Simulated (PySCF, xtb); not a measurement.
Si(AsH2)(F)2(Me) (CH₅AsF₂Si), SMILES C[Si](F)(F)[AsH2].

xtb 6.7.1 with GFN2-xTB at its own geometry gives an orbital gap of 5.16 eV and a dipole moment of 2.82 D.

Geometry optimised at B3LYP-D3(BJ)/def2-SVP. This is a generated structure with no PubChem entry under its InChIKey; it may be hypothetical.

Q: What does PBE/def2-TZVP (PySCF) give? (Estimate from the structure and the level; the computed values follow.)

A: gap 5.84 eV (levels -6.64 and -0.81 eV), dipole 2.36 D.
